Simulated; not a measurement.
DFT, PBE, plane waves, the program's default PAW files: Cu(100) slab of 4 layers, 1x1, C adatom, atoms displaced (Cu4C), unrelaxed, 5 atoms. Basis and mesh were picked for this test and aren't claimed converged.

| Quantity | Result |
|---|---|
| cell | 2.56, 2.56, 27.02 Å; 90, 90, 90° |
| distance to the nearest atom | 2.08 to 2.56 Å |
| task | single point |
| k mesh | 10×10×1 |
| hamiltonian.xc | pbe |
| kind of files | paw |
| scf.occupations.method | fermi_dirac |
| scf.occupations.width | 0.05 eV |
| scf.initial_density.chi_scale | 0.1 |
| output.forces | true |
| binding of workers (--pin) | off |
| k-point pools (--kpoint-pools) | 1 |
| memory maximum (--max-ram) | 8GiB |
| accuracy | medium (default) |
| basis.precision | auto (default) |
| basis.xc_grid | 2 (default) |
| scf.eigensolver.kind | auto (default) |
| scf.convergence.dr2_threshold | 1e-07 (default) |
| scf.lower_state_search | light (default) |
| k-points after symmetry | 52 |
| bands at the start | 46 |
| electrons | 80 |
| plane waves at Γ | 3471 |
| cutoff (eV) | 420 |
| FFT grid | 18×18×192 |
| symmetry operations | 1 |

One run each.

All on 4 threads. Base settings, kept where nothing else is said: scf.mixing.algorithm = auto (default), scf.mixing.preconditioner = auto (default), scf.algorithm = auto (default) (scf.mixing.beta, scf.mixing.ndim, scf.mixing.q_tf not set). The settings tried:…
- the base settings
- scf.mixing.algorithm = broyden, scf.mixing.preconditioner = kerker
- scf.mixing.algorithm = anderson, scf.mixing.ndim = 1
- scf.mixing.algorithm = broyden, scf.mixing.preconditioner = kerker, scf.mixing.q_tf = 1.5 1/Å
- scf.mixing.algorithm = broyden
- scf.mixing.algorithm = anderson, scf.mixing.ndim = 4
- scf.mixing.algorithm = anderson, scf.mixing.ndim = 16
- scf.mixing.preconditioner = kerker
- scf.mixing.algorithm = broyden, scf.mixing.beta = 1
- scf.mixing.ndim = 16
- scf.algorithm = direct_min
- scf.mixing.ndim = 4
- scf.mixing.preconditioner = ldos
- scf.mixing.preconditioner = kerker_dos
- scf.mixing.algorithm = broyden, scf.mixing.preconditioner = none
- scf.mixing.algorithm = broyden, scf.mixing.beta = 0.7
- scf.mixing.algorithm = msr1
- scf.mixing.algorithm = broyden, scf.mixing.beta = 0.3
- scf.mixing.algorithm = anderson
- scf.mixing.preconditioner = none
- scf.mixing.preconditioner = local_kerker
- scf.mixing.algorithm = broyden, scf.mixing.preconditioner = kerker, scf.mixing.q_tf = 0.5 1/Å
- scf.mixing.algorithm = broyden, scf.mixing.beta = 0.1

### Question
Predict which of these converge in the fewest SCF iterations (all cycles of the run, searches included).

### Answer
Fewest SCF iterations (all cycles of the run, searches included): scf.algorithm = direct_min (9). Most among those that reach the base run's result: scf.mixing.algorithm = broyden, scf.mixing.preconditioner = kerker (75); scf.mixing.preconditioner = kerker (71). No count from: scf.mixing.algorithm = anderson, scf.mixing.ndim = 1 (unfinished when stopped at the time that we allowed, after 30 SCF iterations (all cycles of the run, searches included)). All the others converged.

```tsv
setting	SCF iterations (all cycles of the run, searches included)	applications of H to a band	end
scf.algorithm = direct_min	9	354808	converged
scf.mixing.ndim = 16	17	88589	converged
the base settings	18	93722	converged
scf.mixing.algorithm = msr1	18	93722	converged
scf.mixing.preconditioner = ldos	18	93722	converged
scf.mixing.ndim = 4	20	101975	converged
scf.mixing.preconditioner = none	21	248489	converged
scf.mixing.algorithm = broyden, scf.mixing.preconditioner = none	22	282818	converged
scf.mixing.algorithm = broyden, scf.mixing.beta = 0.3	24	112460	converged
scf.mixing.algorithm = broyden, scf.mixing.beta = 0.7	24	147305	converged
scf.mixing.preconditioner = local_kerker	25	175813	converged
scf.mixing.algorithm = broyden	26	197536	converged
scf.mixing.algorithm = broyden, scf.mixing.beta = 1	26	197536	converged
scf.mixing.algorithm = anderson, scf.mixing.ndim = 16	26	187127	converged
scf.mixing.algorithm = anderson	27	196483	converged
scf.mixing.algorithm = broyden, scf.mixing.preconditioner = kerker, scf.mixing.q_tf = 0.5 1/Å	27	189802	converged
scf.mixing.algorithm = anderson, scf.mixing.ndim = 4	47	392191	converged
scf.mixing.algorithm = broyden, scf.mixing.beta = 0.1	48	215026	converged
scf.mixing.algorithm = broyden, scf.mixing.preconditioner = kerker, scf.mixing.q_tf = 1.5 1/Å	55	228702	converged
scf.mixing.preconditioner = kerker_dos	64	232127	converged
scf.mixing.preconditioner = kerker	71	258292	converged
scf.mixing.algorithm = broyden, scf.mixing.preconditioner = kerker	75	448618	converged
```

An iteration's cost differs between solvers, so these counts don't give the time.

Keys are those of the program.
